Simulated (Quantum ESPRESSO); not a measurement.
# Mn3FeSi4 (B20 Mn3Fe1Si4): parallel and opposed starts

Does Mn3FeSi4 (B20 Mn3Fe1Si4) prefer parallel or opposed moments, or none?

Method: PBE; plane waves with GBRV 1.5 PBE potentials, no spin-orbit coupling, in Quantum ESPRESSO 7.5.

## (1) Starting point

It takes space group R3 (No. 146, trigonal). Conventional cell: a = 6.424 Å, b = 6.424 Å, c = 7.867 Å, α = 90.00°, β = 90.00°, γ = 120.00°. Nearest to Fe lie 7 Si at 2.30 to 2.54 Å. Nearest to Mn lie 7 Si at 2.30 to 2.54 Å. Nearest to Si lie 1 Fe at 2.30 Å and 6 Mn at 2.38 to 2.54 Å. Si has 5 Mn at 2.30 to 2.54 Å and 2 Fe at 2.38 to 2.54 Å nearest. B20 cell with ordered substitution, parameters interpolated between the measured ends, not relaxed. Farther neighbours are not listed.

The cell was typed by rule, not taken from a database of measured structures.

## (2) Start 1: ferro ++++

The signs are those of the starting moments on the seeded atoms, the atoms that are given a moment.

pw.in reads:

```
&CONTROL
  calculation = 'scf'
  prefix = 'pwscf'
  outdir = './tmp'
  pseudo_dir = './pseudo'
  disk_io = 'nowf'
/
&SYSTEM
  ibrav = 0
  celldm(1) = 8
  nat = 8
  ntyp = 3
  ecutwfc = 40
  ecutrho = 280
  nbnd = 55
  occupations = 'smearing'
  smearing = 'fd'
  degauss = 0.00367493
  nspin = 2
  starting_magnetization(1) = 0.0938
  starting_magnetization(2) = 0.1333
  starting_magnetization(3) = 0
/
&ELECTRONS
  conv_thr = 1.6d-08
  electron_maxstep = 150
  mixing_beta = 0.3
/
ATOMIC_SPECIES
Fe     55.8450 fe_pbe_v1.5.uspp.F.UPF
Mn     54.9380 mn_pbe_v1.5.uspp.F.UPF
Si     28.0850 si_pbe_v1.uspp.F.UPF
CELL_PARAMETERS alat
   1.0729510611977    0.0000000000000    0.0000000000000
   0.0000000000000    1.0729510611977    0.0000000000000
   0.0000000000000    0.0000000000000    1.0729510611977
ATOMIC_POSITIONS crystal
Fe      0.1368750000    0.1368750000    0.1368750000
Mn      0.3631250000    0.8631250000    0.6368750000
Mn      0.8631250000    0.6368750000    0.3631250000
Mn      0.6368750000    0.3631250000    0.8631250000
Si      0.8444000000    0.8444000000    0.8444000000
Si      0.6556000000    0.1556000000    0.3444000000
Si      0.1556000000    0.3444000000    0.6556000000
Si      0.3444000000    0.6556000000    0.1556000000
K_POINTS automatic
10 10 10 0 0 0
```

Run with:

```console
$ OMP_NUM_THREADS=1 mpirun -n 4 pw.x -nk 4 -in pw.in > pw.out
```

What it wrote:

```text
Program PWSCF v.7.5 starts

     Message from routine setup:
     using ibrav=0 with symmetry is DISCOURAGED, use correct ibrav instead

     K-points division:     npool     =       4
     Subspace diagonalization in iterative solution of the eigenvalue problem:

     G-vector sticks info
     --------------------
     sticks:   dense  smooth     PW     G-vecs:    dense   smooth      PW
     Sum        1649     949    293                50061    21631    3695

     Using Slab Decomposition

     bravais-lattice index     =            0
     lattice parameter (alat)  =       8.0000  a.u.
     unit-cell volume          =     632.4260 (a.u.)^3
     number of atoms/cell      =            8
     number of atomic types    =            3
     number of electrons       =        77.00
     number of Kohn-Sham states=           55
     kinetic-energy cutoff     =      40.0000  Ry
     charge density cutoff     =     280.0000  Ry
     scf convergence threshold =      1.6E-08
     mixing beta               =       0.3000
     number of iterations used =            8  plain     mixing
     Exchange-correlation= SLA  PW   PBE  PBE
                           (   1   4   3   4   0   0   0)

     celldm(1)=   8.000000  celldm(2)=   0.000000  celldm(3)=   0.000000
     celldm(4)=   0.000000  celldm(5)=   0.000000  celldm(6)=   0.000000

     crystal axes: (cart. coord. in units of alat)
               a(1) = (   1.072951   0.000000   0.000000 )
               a(2) = (   0.000000   1.072951   0.000000 )
               a(3) = (   0.000000   0.000000   1.072951 )

     reciprocal axes: (cart. coord. in units 2 pi/alat)
               b(1) = (  0.932009  0.000000  0.000000 )
               b(2) = (  0.000000  0.932009  0.000000 )
               b(3) = (  0.000000  0.000000  0.932009 )

     PseudoPot. # 1 for Fe read from file:
     fe_pbe_v1.5.uspp.F.UPF
     Pseudo is Ultrasoft + core correction, Zval = 16.0
     Generated by new atomic code, or converted to UPF format
     Using radial grid of  861 points,  6 beta functions with:
                l(1) =   0
                l(2) =   0
                l(3) =   1
                l(4) =   1
                l(5) =   2
                l(6) =   2
     Q(r) pseudized with  8 coefficients,  rinner =    1.000   1.000   1.000
                                                       1.000   1.000

     PseudoPot. # 2 for Mn read from file:
     mn_pbe_v1.5.uspp.F.UPF
     Pseudo is Ultrasoft + core correction, Zval = 15.0
     Generated by new atomic code, or converted to UPF format
     Using radial grid of  859 points,  6 beta functions with:
                l(1) =   0
                l(2) =   0
                l(3) =   1
                l(4) =   1
                l(5) =   2
                l(6) =   2
     Q(r) pseudized with  8 coefficients,  rinner =    0.950   0.950   0.950
                                                       0.950   0.950

     PseudoPot. # 3 for Si read from file:
     si_pbe_v1.uspp.F.UPF
     Pseudo is Ultrasoft + core correction, Zval =  4.0
     Generated by new atomic code, or converted to UPF format
     Using radial grid of  899 points,  6 beta functions with:
                l(1) =   0
                l(2) =   0
                l(3) =   1
                l(4) =   1
                l(5) =   2
                l(6) =   2
     Q(r) pseudized with  8 coefficients,  rinner =    0.900   0.900   0.900
                                                       0.900   0.900

     atomic species   valence    mass     pseudopotential
     Fe               16.00    55.84500     Fe( 1.00)
     Mn               15.00    54.93800     Mn( 1.00)
     Si                4.00    28.08500     Si( 1.00)

     Starting magnetic structure
     atomic species   magnetization
     Fe              0.094
     Mn              0.133
     Si              0.000

      3 Sym. Ops. (no inversion) found

   Cartesian axes

     site n.     atom                  positions (alat units)
         1        Fe     tau(   1) = (   0.1468602   0.1468602   0.1468602  )
         2        Mn     tau(   2) = (   0.3896154   0.9260909   0.6833357  )
         3        Mn     tau(   3) = (   0.9260909   0.6833357   0.3896154  )
         4        Mn     tau(   4) = (   0.6833357   0.3896154   0.9260909  )
         5        Si     tau(   5) = (   0.9059999   0.9059999   0.9059999  )
         6        Si     tau(   6) = (   0.7034267   0.1669512   0.3695243  )
         7        Si     tau(   7) = (   0.1669512   0.3695243   0.7034267  )
         8        Si     tau(   8) = (   0.3695243   0.7034267   0.1669512  )

     number of k points=   172  Fermi-Dirac smearing, width (Ry)=  0.0037

     Number of k-points >= 100: set verbosity='high' to print them.

     Dense  grid:    50061 G-vectors     FFT dimensions: (  45,  45,  45)

     Smooth grid:    21631 G-vectors     FFT dimensions: (  36,  36,  36)

     Check: negative core charge=   -0.000038
     Generating pointlists ...
     new r_m :   0.2242 (alat units)  1.7937 (a.u.) for type    1
     new r_m :   0.2242 (alat units)  1.7937 (a.u.) for type    2
     new r_m :   0.2242 (alat units)  1.7937 (a.u.) for type    3

     Initial potential from superposition of free atoms

     starting charge      74.4971, renormalised to      77.0000
     Starting wfcs are   68 randomized atomic wfcs

     Self-consistent Calculation

     iteration #  1     ecut=    40.00 Ry     beta= 0.30
     Davidson diagonalization with overlap
     ethr =  1.00E-02,  avg # of iterations =  3.9

     total energy              =    -914.95746602 Ry
     estimated scf accuracy    <      20.80955028 Ry

     total magnetization       =     2.41 Bohr mag/cell
     absolute magnetization    =     2.89 Bohr mag/cell

     iteration #  2     ecut=    40.00 Ry     beta= 0.30
     Davidson diagonalization with overlap
     ethr =  1.00E-02,  avg # of iterations =  3.0

     total energy              =    -918.86275777 Ry
     estimated scf accuracy    <      82.15123260 Ry

     total magnetization       =     0.50 Bohr mag/cell
     absolute magnetization    =     0.65 Bohr mag/cell

     iteration #  3     ecut=    40.00 Ry     beta= 0.30
     Davidson diagonalization with overlap
     ethr =  1.00E-02,  avg # of iterations =  3.1

     total energy              =    -922.42865872 Ry
     estimated scf accuracy    <       0.72940176 Ry

     total magnetization       =     4.06 Bohr mag/cell
     absolute magnetization    =     4.79 Bohr mag/cell

     [... further iterations left out ...]

     iteration # 18     ecut=    40.00 Ry     beta= 0.30
     Davidson diagonalization with overlap
     ethr =  1.23E-09,  avg # of iterations =  1.0

     total energy              =    -922.62569423 Ry
     estimated scf accuracy    <       0.00000044 Ry

     total magnetization       =     3.00 Bohr mag/cell
     absolute magnetization    =     3.59 Bohr mag/cell

     iteration # 19     ecut=    40.00 Ry     beta= 0.30
     Davidson diagonalization with overlap
     ethr =  5.75E-10,  avg # of iterations =  2.4

     total energy              =    -922.62569556 Ry
     estimated scf accuracy    <       0.00000012 Ry

     total magnetization       =     3.00 Bohr mag/cell
     absolute magnetization    =     3.59 Bohr mag/cell

     iteration # 20     ecut=    40.00 Ry     beta= 0.30
     Davidson diagonalization with overlap
     ethr =  1.52E-10,  avg # of iterations =  2.9

     total energy              =    -922.62569557 Ry
     estimated scf accuracy    <       0.00000007 Ry

     total magnetization       =     3.00 Bohr mag/cell
     absolute magnetization    =     3.59 Bohr mag/cell

     iteration # 21     ecut=    40.00 Ry     beta= 0.30
     Davidson diagonalization with overlap
     ethr =  9.05E-11,  avg # of iterations =  3.1

     Magnetic moment per site  (integrated on atomic sphere of radius R)
     atom   1 (R=0.224)  charge= 14.1299  magn=  0.4658
     atom   2 (R=0.224)  charge= 12.9928  magn=  0.8796
     atom   3 (R=0.224)  charge= 12.9928  magn=  0.8796
     atom   4 (R=0.224)  charge= 12.9928  magn=  0.8796
     atom   5 (R=0.224)  charge=  1.7465  magn= -0.0371
     atom   6 (R=0.224)  charge=  1.7417  magn= -0.0349
     atom   7 (R=0.224)  charge=  1.7417  magn= -0.0349
     atom   8 (R=0.224)  charge=  1.7417  magn= -0.0349

     End of self-consistent calculation

     Number of k-points >= 100: set verbosity='high' to print the bands.

     the Fermi energy is    15.6310 ev

!    total energy              =    -922.62569593 Ry
     estimated scf accuracy    <          8.0E-09 Ry
     smearing contrib. (-TS)   =      -0.00330441 Ry
     internal energy E=F+TS    =    -922.62239153 Ry

     The total energy is F=E-TS. E is the sum of the following terms:
     one-electron contribution =    -500.49192154 Ry
     hartree contribution      =     292.40031237 Ry
     xc contribution           =    -126.70812965 Ry
     ewald contribution        =    -587.82265270 Ry

     total magnetization       =     3.00 Bohr mag/cell
     absolute magnetization    =     3.59 Bohr mag/cell

     convergence has been achieved in  21 iterations

=------------------------------------------------------------------------------=
   JOB DONE.
=------------------------------------------------------------------------------=
```

Elapsed: 3.6 min, on 4 MPI ranks of AMD EPYC 9B45 (Zen 5), shared host; peak memory 1.3 GiB.

Spin moment in the atom's sphere by atom:

```tsv
atom	spin moment in the atom's sphere (μB)
Fe1	0.466
Mn2	0.880
Mn3	0.880
Mn4	0.880
Si5	-0.037
Si6	-0.035
Si7	-0.035
Si8	-0.035
```

Read from the output:

```
smearing term TS       : 0.04496 eV
magnetization          : 3.002 μB
absolute magnetization : 3.589 μB
final state            : ferromagnetic
```

(Continued in part 2 of 2.)

[Logs and program files are shortened in this print: banners, set-up blocks, solver, clock and traceback lines can be left out without a mark of their own.]

[Logs are printed without paths, hosts, clocks, repeated set-up lines and the standing remarks that a program may print on its own settings, such as how far it seeks lower states.]

[Hosts, paths, dates, database ids (printed as entryN), source tags and the programs' standing remarks are cut or masked in the printed files.]

[Where a cell is said to come from a database of computed structures, the database is the Materials Project.]
